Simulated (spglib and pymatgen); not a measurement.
```yaml
crystal:
  lattice:
    - [3.89285, 0.00000, 0.00000]
    - [-1.94643, 3.37131, 0.00000]
    - [0.00000, 0.00000, 6.87893]
  atoms:
    - { symbol: Gd, position: [0.66667, 0.33333, 0.71054] }
    - { symbol: Gd, position: [0.33333, 0.66667, 0.28946] }
    - { symbol: Se, position: [0.00000, 0.00000, 0.00000] }
    - { symbol: O, position: [0.66667, 0.33333, 0.37470] }
    - { symbol: O, position: [0.33333, 0.66667, 0.62530] }
```

Task: Compute the reciprocal basis b1, b2, b3 (a_i·b_j = 2π δ_ij).

Result: rows in 1/Å:
```
1.6140  0.9319  0.0000
0.0000  1.8637  0.0000
0.0000  0.0000  0.9134
```

Zone volume 2.748 Å⁻³.

Task: How many irreducible k-points remain of a Γ-centred 7×7×4 mesh, with time reversal?

Result: 28 of 196.

Coordinates from mp-13973 of the Materials Project (computed, not measured). By spglib and pymatgen, symprec 0.01 Å.
